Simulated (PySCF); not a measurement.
Donors bound to B(F)3. All species are isolated molecules in the gas phase. One relaxed conformer stands for each flexible species; it need not be the lowest. Strings in code marks are SMILES.

These are PBE-D3(BJ)/def2-TZVP // PBE-D3(BJ)/def2-SVP (PySCF 2.14.0) values and carry that method's errors. All candidates: neutral, multiplicity 1. Excitations are Tamm–Dancoff values on a coarser integration grid. The basis has no diffuse functions, so Rydberg states are missing or too high.

The HOMO comes out as -8.79 eV and the S1 excitation (TDA) comes out as 7.55 eV. The HOMO–LUMO gap comes out as 7.54 eV.

Name which member has these values.
A. [B(F)3(CH3OH)]
B. `CO`
C. [B(F)3(NH3)]
D. [B(F)3(H2O)]

D, [B(F)3(H2O)]. The others give [B(F)3(CH3OH)]: -8.49 eV, 7.62 eV, 7.58 eV; [B(F)3(NH3)]: -8.11 eV, 7.04 eV, 7.03 eV; `CO`: -6.19 eV, 6.48 eV, 6.34 eV
